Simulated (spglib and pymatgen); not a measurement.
**Li₃CuB₃O₇: a form to analyse**

Space group P-1 (No. 2); a = 3.423 Å, b = 8.864 Å, c = 9.587 Å, α = 84.02°, β = 89.63°, γ = 86.58°

```
atom  site  symmetry       x       y       z
----  ----  --------  ------  ------  ------
Li      2i         1  0.4963  0.4065  0.3609
Li      2i         1  0.4750  0.7558  0.0420
Li      2i         1  0.0114  0.5289  0.1346
Cu      2i         1  0.1101  0.1648  0.4610
B       2i         1  0.4406  0.2899  0.6966
B       2i         1  0.2615  0.0136  0.7452
B       2i         1  0.9485  0.2464  0.1635
O       2i         1  0.3977  0.3058  0.5540
O       2i         1  0.1511  0.0012  0.6111
O       2i         1  0.0198  0.2999  0.2907
O       2i         1  0.4828  0.5942  0.2266
O       2i         1  0.4044  0.1467  0.7825
O       2i         1  0.7703  0.1063  0.1509
O       2i         1  0.0140  0.3302  0.0399
```

Q: Which reflections appear in the electron diffraction pattern down [110]?

A: one of each Friedel pair, out to 0.67 1/Å (kinematic intensities, thin crystal, no double diffraction; above 0.5 % of the strongest):

| hkl | g (1/Å) | d (Å) | I (%) |
|---|---|---|---|
| 001 | 0.105 | 9.534 | 1.2 |
| 002 | 0.210 | 4.767 | 1.3 |
| 003 | 0.315 | 3.178 | 2.5 |
| 1 -1 0 | 0.320 | 3.124 | 7.9 |
| 1 -1 -1 | 0.333 | 3.001 | 100 |
| 1 -1 1 | 0.341 | 2.937 | 2.1 |
| 1 -1 2 | 0.389 | 2.570 | 2.7 |
| 004 | 0.420 | 2.384 | 2.7 |
| 1 -1 3 | 0.457 | 2.188 | 0.7 |
| 1 -1 -4 | 0.518 | 1.929 | 3.3 |
| 1 -1 -5 | 0.604 | 1.655 | 2.3 |
| 1 -1 5 | 0.624 | 1.602 | 2.6 |
| 2 -2 0 | 0.640 | 1.562 | 1.5 |
| 2 -2 -1 | 0.645 | 1.550 | 4.6 |
| 2 -2 1 | 0.653 | 1.532 | 1.2 |
| 2 -2 -2 | 0.666 | 1.501 | 13 |

Coordinates from mp-1194301 of the Materials Project (computed, not measured). (spglib and pymatgen; tolerance 0.01 Å.)
